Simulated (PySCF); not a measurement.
C₂H₆O₂Si₂. Atoms are numbered in the order given.

```xyz
12

C      0.6605     0.1238     1.6658
C     -0.6605    -0.1238     1.6658
O     -1.4811    -0.2775     0.5842
Si    -1.1568     0.1823    -1.0127
Si     1.1568    -0.1823    -1.0127
O      1.4811     0.2775     0.5842
H      1.1807     0.2349     2.6203
H     -1.1807    -0.2349     2.6203
H     -2.0165    -0.6599    -1.8849
H     -1.5033     1.6192    -1.2260
H      1.5033    -1.6192    -1.2260
H      2.0165     0.6599    -1.8849
```
Charge 0, spin multiplicity 1.

Geometry: B3LYP-D3(BJ)/def2-SVP. The structure was generated by enumeration, and PubChem lists no compound with its InChIKey, so it may never have been made.

Level of theory: TDA-PBE0/def2-SVPD (PySCF 2.14.0).

Vertical excitations. Isolated molecule, no solvent. State labels are in the subgroup C2.

Computed UV-visible absorptions:
```json
[
 {"state": "S1", "symmetry": "B", "energy (eV)": "4.23", "λ (nm)": "293", "f": "0.001", "main pairs": "HOMO→LUMO 99 %"},
 {"state": "S2", "symmetry": "A", "energy (eV)": "5.31", "λ (nm)": "234", "f": "0.001", "main pairs": "HOMO→LUMO+1 99 %"},
 {"state": "S3", "symmetry": "A", "energy (eV)": "5.61", "λ (nm)": "221", "f": "0.025", "main pairs": "HOMO−1→LUMO 95 %"},
 {"state": "S4", "symmetry": "B", "energy (eV)": "5.83", "λ (nm)": "213", "f": "0.032", "main pairs": "HOMO→LUMO+2 87 %"},
 {"state": "S5", "symmetry": "A", "energy (eV)": "6.00", "λ (nm)": "207", "f": "0.019", "main pairs": "HOMO→LUMO+3 95 %"},
 {"state": "S6", "symmetry": "B", "energy (eV)": "6.33", "λ (nm)": "196", "f": "0.012", "main pairs": "HOMO→LUMO+6 57 %, HOMO→LUMO+4 35 %"},
 {"state": "S7", "symmetry": "A", "energy (eV)": "6.59", "λ (nm)": "188", "f": "0.014", "main pairs": "HOMO→LUMO+5 95 %"},
 {"state": "S8", "symmetry": "B", "energy (eV)": "6.76", "λ (nm)": "183", "f": "0.070", "main pairs": "HOMO−1→LUMO+1 89 %"},
 {"state": "S9", "symmetry": "A", "energy (eV)": "6.94", "λ (nm)": "179", "f": "0.006", "main pairs": "HOMO−1→LUMO+2 92 %"},
 {"state": "S10", "symmetry": "B", "energy (eV)": "6.94", "λ (nm)": "179", "f": "0.031", "main pairs": "HOMO→LUMO+4 34 %, HOMO→LUMO+6 29 %, HOMO−1→LUMO+3 21 %"},
 {"state": "T1", "symmetry": "B", "energy (eV)": "4.04", "λ (nm)": "307", "f": "0", "main pairs": "HOMO→LUMO 75 %, HOMO→LUMO+4 14 %"},
 {"state": "T2", "symmetry": "B", "energy (eV)": "4.19", "λ (nm)": "296", "f": "0", "main pairs": "HOMO→LUMO+4 33 %, HOMO→LUMO+2 31 %, HOMO→LUMO 23 %, HOMO→LUMO+6 8 %"},
 {"state": "T3", "symmetry": "A", "energy (eV)": "4.89", "λ (nm)": "254", "f": "0", "main pairs": "HOMO−1→LUMO 97 %"},
 {"state": "T4", "symmetry": "A", "energy (eV)": "5.21", "λ (nm)": "238", "f": "0", "main pairs": "HOMO→LUMO+1 97 %"}
]
```
Triplets are in the Tamm–Dancoff approximation.
